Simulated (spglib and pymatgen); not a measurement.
A powder of Ce5NiGe2 is tetragonal.

Simulated powder pattern, Cu Kα, λ = 1.54184 Å (kinematic, ideal powder, no thermal factors, no anomalous dispersion; the 18 strongest lines at most, above 1 %, up to 2θ = 90°):

```tsv
2θ (°)	I/Imax (%)
24.60	16
28.66	32
30.25	19
31.76	59
33.21	11
33.22	32
34.16	26
35.07	56
35.52	100
36.84	22
38.12	10
50.43	19
51.45	27
55.96	11
56.89	26
57.83	13
64.65	12
66.36	11
```

### Question
What lattice and cell parameters give these lines?

### Answer
Centring P, a = 11.444 Å, b = 11.444 Å, c = 6.116 Å, α = 90.00°, β = 90.00°, γ = 90.00°. Lines: 24.60° (310), 28.66° (311), 30.25° (102), 31.76° (321), 33.21° (330), 33.22° (202), 34.16° (212), 35.07° (420), 35.52° (411), 36.84° (222), 38.12° (421), 50.43° (620)+(512), 51.45° (313), 55.96° (631), 56.89° (710)+(550), 57.83° (423), 64.65° (702), 66.36° (642). The structure behind the pattern has space group P4/ncc, origin choice 1 (No. 130); the lines alone need not fix it.

Structure: Materials Project mp-616173, relaxed with DFT. Worked out with spglib and pymatgen to 0.01 Å.
